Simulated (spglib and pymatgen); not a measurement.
Space group P2₁/c (No. 14); a = 9.2250 Å, b = 9.0198 Å, c = 8.5409 Å, α = γ = 90.00°, β = 112.51°

```
atom  site  symmetry       x       y       z
----  ----  --------  ------  ------  ------
Sr      4e         1  0.1485  0.8049  0.0409
Sr      4e         1  0.2473  0.1711  0.4514
P       4e         1  0.0445  0.4466  0.2427
I       4e         1  0.5067  0.0962  0.2564
O       4e         1  0.1371  0.9171  0.3380
O       4e         1  0.0722  0.6118  0.2141
O       4e         1  0.1296  0.3350  0.1691
O       4e         1  0.1041  0.4171  0.4372
```

**Question.** How many optical modes are there at Γ, of which symmetry, and which show in IR and Raman spectra?

**Answer.** Point group 2/m, 32 atoms in the primitive cell, 96 modes. Γ = 24Ag + 24Bg + 24Au + 24Bu. Acoustic: Au + 2Bu. IR active: 23Au + 22Bu. Raman active: 24Ag + 24Bg. Silent: none. (Labels as in phonopy's character tables, standard setting.)

**Question.** Can this crystal be polar, piezoelectric or chiral, and how many independent tensor components has it?

**Answer.** 
- Point group = 2/m
- Centre of inversion = yes
- Chiral (Sohncke) group = no
- Spontaneous polarisation = forbidden
- Dielectric tensor = 4 independent; non-zero ε11, ε22, ε33, ε13
- Piezoelectric tensor = all zero
- Elastic tensor = 13 independent; non-zero C11, C12, C13, C15, C22, C23, C25, C33, C35, C44, C46, C55, C66

(Cartesian frame: b along y, a along x; Voigt indices.)

Structure: Materials Project mp-1202046, relaxed with DFT. Analysis: spglib and pymatgen, 0.01 Å.
